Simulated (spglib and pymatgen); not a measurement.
Space group I4/mmm (No. 139); a = b = 3.911 Å, c = 10.026 Å, α = β = γ = 90.00°

```csv
atom,site,symmetry,x,y,z
Ho,2a,4/mmm,0.0000,0.0000,0.0000
Co,4d,-4m2,0.0000,0.5000,0.2500
Ge,4e,4mm,0.0000,0.0000,0.3724
```

**Question.** What layers does a cut along (110) meet, and what is the surface unit cell?

**Answer.** Surface mesh 5.531 Å × 5.725 Å, angle 118.9°, area 27.73 Å². The stacking repeats (up to a lateral shift) every 2.765 Å. Layers (atoms within 0.1 Å grouped), per mesh:

```json
[
 {"layer": "1", "height (Å)": "0.00", "atoms": "Co2", "gap to next (Å)": "1.38"},
 {"layer": "2", "height (Å)": "1.38", "atoms": "Ge2 Ho", "gap to next (Å)": "1.38"}
]
```

The structure is the DFT-relaxed one (GGA, GGA+U or r2SCAN) of Materials Project entry mp-4415. By spglib and pymatgen, symprec 0.01 Å.
